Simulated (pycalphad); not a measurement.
CALPHAD calculation (pycalphad, COST 507 light-alloy database (1999)), 1 atm. The database dates from 1999; later assessments differ in places, in temperatures and in the compounds included. Amounts are mole fractions of atoms.

Task: Give the equilibrium state of Al-1.335Zn-5.435Sn (wt.%) at 267 °C.

Result: 
```
T = 540.00 K, P = 101325 Pa, N = 1 mol of atoms
G = -17585 J/mol, H = 6478 J/mol, S = 44.56 J/(mol K)  (SER reference)
chemical potentials (J/mol): Al -17308, Zn -35418, Sn -30556
phase             fraction      x(Al)      x(Zn)      x(Sn)
FCC_A1              0.9865     0.9943     0.0057   8.04e-05
LIQUID              0.0135     0.0304     0.0158     0.9537
```

Task: Give the equilibrium state of Al-1.335Zn-5.435Sn (wt.%) at 147 °C.

Result: fcc, fraction 0.987, with 1.4 Zn, <0.01 Sn wt.%; bct (Sn), fraction 0.013, with 0.05 Zn, 99.88 Sn wt.%.

FCC_A1 is fcc.
